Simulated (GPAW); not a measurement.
# Work function of S/Au(110) at several levels, part 2 of 2

Wanted: work functions and dipole of S/Au(110), with the cost of each level.

GPAW 26.7.0; GPAW, PAW setups; slab in vacuum, relaxation (the session's first sound run).

So far, upper work function (eV): step 2 (relaxation, PBE, GPAW) 5.95; step 3 (the slab's potential, PBE, GPAW) 5.95; step 4 (self-consistent run: xc = "vdW-DF2", GPAW, PAW setups, GPAW) 6.35.

**5. Self-consistent run: xc = "revPBE"**

The same geometry under revPBE, to see how far the functional moves the levels against the vacuum.

run.py reads:

```python
import json
import numpy as np
from ase import Atoms
from gpaw import GPAW, PW

slab = Atoms(
    ['Au', 'Au', 'Au', 'Au', 'Au', 'S'],
    positions=[
        [0.00000, 0.00000, 8.00000],
        [2.04000, 1.44250, 9.44250],
        [0.00000, 0.00000, 10.88500],
        [2.04000, 1.44250, 12.42779],
        [0.00000, -0.00000, 14.01220],
        [0.00000, 1.44250, 15.95307]],
    cell=[[4.08, 0.0, 0.0], [0.0, 2.885, 0.0], [0.0, 0.0, 23.84908]],
    pbc=[True, True, False])

slab.calc = GPAW(mode=PW(400), xc='revPBE', kpts={'size': (8, 11, 1), 'gamma': True},
                 occupations={'name': 'fermi-dirac', 'width': 0.1}, nbands='160%',
                 convergence={'density': 1e-05}, maxiter=200,
                 poissonsolver={'dipolelayer': 'xy'},
                 symmetry={'tolerance': 1e-3}, txt='slab.txt')
result = {}
energy = slab.get_potential_energy()
fermi = slab.calc.get_fermi_level()
v = slab.calc.get_electrostatic_potential().mean((0, 1)) - fermi
n = slab.calc.get_pseudo_density().mean((0, 1))
L = slab.cell[2, 2]
z = np.arange(len(v)) * L / len(v)
low, high = slab.positions[:, 2].min(), slab.positions[:, 2].max()
below, above = np.interp([low - 5.8, high + 5.8], z, v)
slopes = [np.interp(x, z, np.gradient(v, z)) for x in (low - 5.8, high + 5.8)]
eps = np.array([[slab.calc.get_eigenvalues(k, s) for k in range(len(slab.calc.get_ibz_k_points()))]
                for s in range(slab.calc.get_number_of_spins())]) - fermi
top, bottom = eps[eps < 0].max(), eps[eps > 0].min()
dipole = slab.get_dipole_moment()[2]
print(f'energy {energy:.4f} eV, Fermi level {fermi:.4f} eV, dipole {dipole:.5f} e A')
print(f'potential 5.8 A off the faces, from the Fermi level: lower {below:.4f} eV, upper {above:.4f} eV')
print(f'slope of the potential there: lower {slopes[0]:.5f}, upper {slopes[1]:.5f} eV/A')
print(f'nearest levels on the mesh: {top:.4f} and {bottom:.4f} eV')
print('magnetic moment', round(slab.get_magnetic_moment(), 3))
result.update(energy=energy, fermi=fermi, dipole=dipole, below=below, above=above, slopes=slopes, edges=[top, bottom],
              z=z.tolist(), v=v.tolist(), n=n.tolist(), positions=slab.positions.tolist(),
              forces=slab.get_forces(apply_constraint=False).tolist(), moments=slab.get_magnetic_moments().tolist())
json.dump(result, open('result.json', 'w'))
```

Run with:

```console
$ OMP_NUM_THREADS=1 OPENBLAS_NUM_THREADS=1 python run.py
```

Log:

```text
energy -15.4278 eV, Fermi level -0.0286 eV, dipole -0.06572 e A
potential 5.8 A off the faces, from the Fermi level: lower 4.8653 eV, upper 5.8709 eV
slope of the potential there: lower -0.00001, upper 0.00001 eV/A
nearest levels on the mesh: -0.0025 and 0.0216 eV
magnetic moment 0.0
```

It took 3.8 min on 1 thread of Arm Neoverse V2, shared host; peak memory 0.34 GiB.

This step gave:

* dipole along the normal: -0.06572 e·Å
* levels nearest the Fermi level on the mesh: -0.002463, 0.02164 eV from the Fermi level
* upper work function: 5.871 eV
* lower work function: 4.865 eV

The electrostatic potential energy of an electron (without an applied field's), less the Fermi level, planar mean oscillates, so the rows of the table below give means over windows of 0.5 Å about each position, cut where the curve ends. Its maxima inside the range that stand out by 2 % of the span (Å: eV): 8.73: -6.03, 10.11: -6.43, 11.71: -4.93, 13.20: -4.36, 15.12: 1.12. Its minima: 7.99: -12.8, 9.48: -13.6, 10.86: -13.5, 12.46: -13.2, 13.95: -12.9, 15.97: -11.7.

Electrostatic potential energy of an electron (without an applied field's), less the Fermi level, planar mean against z; means over each step:

z (Å), electrostatic potential energy of an electron (without an applied field's), less the Fermi level, planar mean (eV) and a bar from the least value:
```
      0.0        5.2 #############################
      0.5        4.9 ############################
      1.0        4.9 ############################
      1.5        4.9 ############################
      2.0        4.9 ############################
      2.5        4.9 ############################
      3.0        4.9 ############################
      3.5        4.9 ############################
      4.0        4.9 ############################
      4.5        4.9 ############################
      5.0        4.9 ############################
      5.5        4.8 ############################
      6.0        4.7 ############################
      6.5        4.2 ###########################
      7.0        2.1 ########################
      7.5       -5.0 ############
      8.0      -11.9 #
      8.5       -7.9 ########
      9.0       -8.7 ######
      9.5      -12.7 
     10.0       -7.8 ########
     10.5       -9.6 #####
     11.0      -12.2 #
     11.5       -6.3 ##########
     12.0       -8.3 #######
     12.5      -12.2 #
     13.0       -6.3 ##########
     13.5       -7.0 #########
     14.0      -12.1 #
     14.5       -5.5 ############
     15.0        0.5 #####################
     15.5       -3.5 ###############
     16.0       -9.9 ####
     16.5       -0.8 ###################
     17.0        4.4 ############################
     17.5        5.6 ##############################
     18.0        5.8 ##############################
     18.5        5.9 ##############################
     19.0        5.9 ##############################
     19.5        5.9 ##############################
     20.0        5.9 ##############################
     20.5        5.9 ##############################
     21.0        5.9 ##############################
     21.5        5.9 ##############################
     22.0        5.9 ##############################
     22.5        5.9 ##############################
     23.0        5.9 ##############################
     23.5        5.8 ##############################
```

The upper face's work function is 5.871 eV, against 5.947 eV in the first plane-wave PBE run at this geometry.

**6. Self-consistent run: xc = "RPBE"**

The same geometry under RPBE, to see how far the functional moves the levels against the vacuum.

Edit run.py of step 5 so:

```diff
@@ -17,3 +17,3 @@
 
-slab.calc = GPAW(mode=PW(400), xc='revPBE', kpts={'size': (8, 11, 1), 'gamma': True},
+slab.calc = GPAW(mode=PW(400), xc='RPBE', kpts={'size': (8, 11, 1), 'gamma': True},
                  occupations={'name': 'fermi-dirac', 'width': 0.1}, nbands='160%',
```

Log:

```text
energy -14.9556 eV, Fermi level -0.0129 eV, dipole -0.06750 e A
potential 5.8 A off the faces, from the Fermi level: lower 4.8478 eV, upper 5.8808 eV
slope of the potential there: lower -0.00004, upper -0.00000 eV/A
nearest levels on the mesh: -0.0051 and 0.0194 eV
magnetic moment 0.0
```

Elapsed: 4 min, on 1 thread; peak memory 0.34 GiB.

This step gave:

| Property | Result |
| --- | --- |
| dipole along the normal | -0.06750 e·Å |
| levels nearest the Fermi level on the mesh | -0.005098, 0.01936 eV from the Fermi level |
| upper work function | 5.881 eV |
| lower work function | 4.848 eV |

The upper face's work function is 5.881 eV, against 5.947 eV in the first plane-wave PBE run at this geometry.

**7. OptPBE vdW: xc = "optPBE-vdW"**

The same geometry under optPBE-vdW, to see how far the functional moves the levels against the vacuum (the van der Waals functionals take revPBE setups).

Edit run.py of step 6 so:

```diff
@@ -17,3 +17,3 @@
 
-slab.calc = GPAW(mode=PW(400), xc='RPBE', kpts={'size': (8, 11, 1), 'gamma': True},
+slab.calc = GPAW(mode=PW(400), xc='optPBE-vdW', kpts={'size': (8, 11, 1), 'gamma': True},
                  occupations={'name': 'fermi-dirac', 'width': 0.1}, nbands='160%',
```

Log:

```text
energy -104.4525 eV, Fermi level -0.2549 eV, dipole -0.06301 e A
potential 5.8 A off the faces, from the Fermi level: lower 5.2141 eV, upper 6.1781 eV
slope of the potential there: lower -0.00001, upper -0.00001 eV/A
nearest levels on the mesh: -0.0457 and 0.0057 eV
magnetic moment 0.0
```

It took 3.6 min on 1 thread; peak memory 0.5 GiB.

This step gave:

```yaml
dipole_along_the_normal: -0.06301 e·Å
levels_nearest_the_fermi_level_on_the_mesh: -0.04573, 0.005684 eV from the Fermi level
upper_work_function: 6.178 eV
lower_work_function: 5.214 eV
```

The electrostatic potential energy of an electron (without an applied field's), less the Fermi level, planar mean oscillates, so the rows of the table below give means over windows of 1 Å about each position, cut where the curve ends. Its maxima inside the range that stand out by 2 % of the span (Å: eV): 8.7: -5.97, 10.1: -6.37, 11.7: -4.88, 13.2: -4.29, 15.1: 1.23. Its minima: 8.0: -12.7, 9.5: -13.5, 10.9: -13.4, 12.5: -13.1, 13.9: -12.8, 16.0: -11.6.

Table of electrostatic potential energy of an electron (without an applied field's), less the Fermi level, planar mean by z; means over each step:

```csv
z (Å),"electrostatic potential energy of an electron (without an applied field's), less the Fermi level, planar mean (eV)"
0,5.39
1,5.21
2,5.21
3,5.21
4,5.21
5,5.19
6,4.96
7,1.62
8,-10.0
9,-9.21
10,-8.87
11,-10.7
12,-8.58
13,-7.31
14,-10.1
15,-0.648
16,-7.05
17,4.18
18,6.09
19,6.17
20,6.18
21,6.18
22,6.18
23,6.17
```

The upper face's work function is 6.178 eV, against 5.947 eV in the first plane-wave PBE run at this geometry.

**8. Self-consistent run: xc = "LDA"**

The same geometry under LDA, to see how far the functional moves the levels against the vacuum.

Edit run.py of step 7 so:

```diff
@@ -17,3 +17,3 @@
 
-slab.calc = GPAW(mode=PW(400), xc='optPBE-vdW', kpts={'size': (8, 11, 1), 'gamma': True},
+slab.calc = GPAW(mode=PW(400), xc='LDA', kpts={'size': (8, 11, 1), 'gamma': True},
                  occupations={'name': 'fermi-dirac', 'width': 0.1}, nbands='160%',
```

Log:

```text
energy -23.8276 eV, Fermi level -0.4497 eV, dipole -0.04530 e A
potential 5.8 A off the faces, from the Fermi level: lower 5.4338 eV, upper 6.1256 eV
slope of the potential there: lower -0.00002, upper -0.00001 eV/A
nearest levels on the mesh: -0.0416 and 0.0409 eV
magnetic moment 0.0
```

Elapsed: 3.7 min, on 1 thread; peak memory 0.34 GiB.

Numbers from this step:

- dipole along the normal: -0.04530 e·Å
- levels nearest the Fermi level on the mesh: -0.04163, 0.04089 eV from the Fermi level
- upper work function: 6.126 eV
- lower work function: 5.434 eV

The electrostatic potential energy of an electron (without an applied field's), less the Fermi level, planar mean oscillates, so the rows of the table below give means over windows of 1 Å about each position, cut where the curve ends. Its maxima inside the range that stand out by 2 % of the span (Å: eV): 8.7: -5.52, 10.1: -5.92, 11.6: -4.42, 13.2: -3.86, 15.0: 1.50. Its minima: 8.0: -12.3, 9.5: -13.1, 10.9: -13.0, 12.5: -12.8, 13.9: -12.4, 16.0: -11.5.

The electrostatic potential energy of an electron (without an applied field's), less the Fermi level, planar mean by z; means over each step:

```csv
z (Å),"electrostatic potential energy of an electron (without an applied field's), less the Fermi level, planar mean (eV)"
0,5.56
1,5.43
2,5.43
3,5.43
4,5.43
5,5.42
6,5.23
7,1.97
8,-9.64
9,-8.78
10,-8.44
11,-10.3
12,-8.16
13,-6.90
14,-9.76
15,-0.376
16,-6.97
17,4.17
18,6.05
19,6.12
20,6.13
21,6.13
22,6.13
23,6.12
```

The upper face's work function is 6.126 eV, against 5.947 eV in the first plane-wave PBE run at this geometry.

**9. Real-space grid: mode = "fd"**

A real-space grid is a second complete basis, so it checks the plane-wave result.

Edit run.py of step 8 so:

```diff
@@ -3,3 +3,3 @@
 from ase import Atoms
-from gpaw import GPAW, PW
+from gpaw import GPAW
 
@@ -17,3 +17,3 @@
 
-slab.calc = GPAW(mode=PW(400), xc='LDA', kpts={'size': (8, 11, 1), 'gamma': True},
+slab.calc = GPAW(mode='fd', h=0.18, xc='PBE', kpts={'size': (8, 11, 1), 'gamma': True},
                  occupations={'name': 'fermi-dirac', 'width': 0.1}, nbands='160%',
```

Log:

```text
energy -18.2428 eV, Fermi level -5.4854 eV, dipole -0.05992 e A
potential 5.8 A off the faces, from the Fermi level: lower 5.0248 eV, upper 5.9460 eV
slope of the potential there: lower -0.00002, upper 0.00000 eV/A
nearest levels on the mesh: -0.0357 and 0.0099 eV
magnetic moment 0.0
```

The job ended after 18 min (1 thread; peak memory 1.8 GiB).

Numbers from this step:

```
dipole along the normal                    : -0.05992 e·Å
levels nearest the Fermi level on the mesh : -0.03573, 0.009937 eV from the Fermi level
upper work function                        : 5.946 eV
lower work function                        : 5.025 eV
```

The electrostatic potential energy of an electron (without an applied field's), less the Fermi level, planar mean oscillates, so the rows of the table below give means over windows of 1.54 Å about each position, cut where the curve ends. Its maxima inside the range that stand out by 2 % of the span (Å: eV): 8.7: -5.99, 10.2: -6.32, 11.7: -4.75, 13.2: -4.28, 15.1: 1.25. Its minima: 8.0: -12.7, 9.5: -13.5, 10.8: -13.4, 12.5: -13.1, 14.0: -12.9, 16.0: -11.6.

Electrostatic potential energy of an electron (without an applied field's), less the Fermi level, planar mean against z; means over each step:

```csv
z (Å),"electrostatic potential energy of an electron (without an applied field's), less the Fermi level, planar mean (eV)"
0.77,5.04
2.31,5.02
3.85,5.02
5.39,4.97
6.93,1.15
8.47,-9.40
10.01,-10.0
11.55,-8.92
13.09,-8.46
14.63,-4.66
16.17,-4.07
17.71,5.62
19.25,5.94
20.79,5.95
22.33,5.95
```

The upper face's work function is 5.946 eV, against 5.947 eV in the first plane-wave PBE run at this geometry.

**10. Atomic orbitals: mode = "lcao"**

Atom-centred orbitals end a few angstrom from the surface, which tests how much the density's tail matters.

Edit run.py of step 9 so:

```diff
@@ -17,4 +17,4 @@
 
-slab.calc = GPAW(mode='fd', h=0.18, xc='PBE', kpts={'size': (8, 11, 1), 'gamma': True},
-                 occupations={'name': 'fermi-dirac', 'width': 0.1}, nbands='160%',
+slab.calc = GPAW(mode='lcao', basis='dzp', h=0.18, xc='PBE', kpts={'size': (8, 11, 1), 'gamma': True},
+                 occupations={'name': 'fermi-dirac', 'width': 0.1}, nbands='120%',
                  convergence={'density': 1e-05}, maxiter=200,
```

Log:

```text
energy -15.3792 eV, Fermi level -5.2675 eV, dipole -0.07705 e A
potential 5.8 A off the faces, from the Fermi level: lower 4.6752 eV, upper 5.8598 eV
slope of the potential there: lower 0.00000, upper 0.00000 eV/A
nearest levels on the mesh: -0.0676 and 0.0174 eV
magnetic moment 0.0
```

The job ended after 2.5 min (1 thread; peak memory 0.38 GiB).

This step gave:

```
dipole along the normal                    : -0.07705 e·Å
levels nearest the Fermi level on the mesh : -0.06762, 0.01737 eV from the Fermi level
upper work function                        : 5.860 eV
lower work function                        : 4.675 eV
```

The upper face's work function is 5.860 eV, against 5.947 eV in the first plane-wave PBE run at this geometry.

**11. Cost and result by level**

Times are for 1 thread of Arm Neoverse V2, shared host. The runs compared:

```csv
no.,run,upper work function (eV),lower work function (eV),time,memory (GiB)
1,pw,5.947,5.027,3.8 min,0.34
2,vdW DF2,6.347,5.433,5.2 min,0.5
3,revPBE,5.871,4.865,3.8 min,0.34
4,RPBE,5.881,4.848,4 min,0.34
5,optPBE vdW,6.178,5.214,3.6 min,0.5
6,LDA,6.126,5.434,3.7 min,0.34
7,fd,5.946,5.025,18 min,1.8
8,lcao,5.860,4.675,2.5 min,0.38
```

**12. Side by side**

Results and costs are gathered.

This step: comparison of work functions, dipole and cost (GPAW 26.7.0).

Ladder, by row:

```csv
step,code,"work function, upper (eV)","work function, lower (eV)",dipole (e Å),wall time (s),peak memory (GiB),threads
pw,GPAW,5.947,5.027,-0.06018,228.1,0.34,1
vdW-DF2,GPAW,6.347,5.433,-0.05979,314.8,0.5,1
revPBE,GPAW,5.871,4.865,-0.06572,226.8,0.34,1
RPBE,GPAW,5.881,4.848,-0.0675,237.5,0.34,1
optPBE-vdW,GPAW,6.178,5.214,-0.06301,216.1,0.5,1
LDA,GPAW,6.126,5.434,-0.0453,223.3,0.34,1
fd,GPAW,5.946,5.025,-0.05992,1103,1.82,1
lcao,GPAW,5.86,4.675,-0.07705,152.7,0.38,1
```

**13. Summary of results**

```
work function, upper and lower face : 5.947 and 5.027 eV
dipole along the normal             : -0.0602 e Å
```

With plane waves and PBE the work function is 5.95 eV on the upper face and 5.03 eV on the lower. The two faces differ by 0.92 eV, the step that the slab's dipole makes (e p/(ε0 A) gives 0.93 eV), so the dipole layer is needed. Over the sound runs of the table the upper face's work function spans 5.860 (lcao) to 6.347 eV (vdW-DF2). The cell of 11.8 Å² holds one S, started on one chosen site; other sites and coverages weren't tried. The in-plane lattice was kept as typed, which isn't the functional's own and leaves some strain; spin-orbit coupling and temperature are left out.

[Logs are printed without paths, hosts, clocks, repeated set-up lines and the standing remarks that a program may print on its own settings, such as how far it seeks lower states.]

[Hosts, paths, dates, database ids (printed as entryN), source tags and the programs' standing remarks are cut or masked in the printed files.]
